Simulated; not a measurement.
Gas-phase reaction in SMILES: F[Si]F → F[Si] + F atom (the F-Si bond at the site shown breaks; other sites are not compared here)
Each molecule is optimised on its own at B3LYP-D3(BJ)/def2-TZVP. Unstable Hartree-Fock reference: F[Si]F.

Quantity: bond dissociation energy (electronic energy difference), in kcal/mol. Cores are frozen in the correlated levels unless marked. Open shells are spin-unrestricted. No spin-orbit coupling. Non-relativistic. CBS marks a two-point X^-3 extrapolation of the correlation energy; Hartree-Fock from the larger set.

CCSD(T)/CBS(aug-cc-pV(T+d)Z,aug-cc-pV(Q+d)Z) gives 157.3 kcal/mol.

Task: Another calculation gave 149.8 kcal/mol. Which level was it?
(A) PBE/def2-TZVPD
(B) r2SCAN/def2-TZVPD
(C) HSE06/def2-TZVPD
(D) SVWN5/def2-TZVPD

Result: C, HSE06/def2-TZVPD. The others give 152.7 (r2SCAN), 155.3 (PBE), 177.4 (SVWN5) kcal/mol.
